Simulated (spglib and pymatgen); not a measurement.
## NaTmS₂ in R-3m

```cif
data_Na3S6Tm3
_chemical_formula_sum 'Na3 Tm3 S6'
_space_group_name_H-M_alt 'R-3m :H'
_space_group_IT_number 166
_space_group_name_Hall '-R 3 2"'
_cell_length_a 3.91098
_cell_length_b 3.91098
_cell_length_c 19.79527
_cell_angle_alpha 90.000
_cell_angle_beta 90.000
_cell_angle_gamma 120.000
loop_
_atom_site_label
_atom_site_type_symbol
_atom_site_symmetry_multiplicity
_atom_site_Wyckoff_symbol
_atom_site_fract_x
_atom_site_fract_y
_atom_site_fract_z
_atom_site_occupancy
Na1 Na 3 b 0.00000 0.00000 0.50000 1
Tm1 Tm 3 a 0.00000 0.00000 0.00000 1
S1 S 6 c 0.00000 0.00000 0.25820 1
```

Q: Do the factor-group analysis of the Γ-point phonons.

A: Point group -3m, 4 atoms in the primitive cell, 12 modes. Γ = A1g + Eg + 3A2u + 3Eu. Acoustic: A2u + Eu. IR active: 2A2u + 2Eu. Raman active: A1g + Eg. Silent: none. (Labels as in phonopy's character tables, standard setting.)

The structure is the DFT-relaxed one (GGA, GGA+U or r2SCAN) of Materials Project entry mp-9076. Analysis: spglib and pymatgen, 0.01 Å.
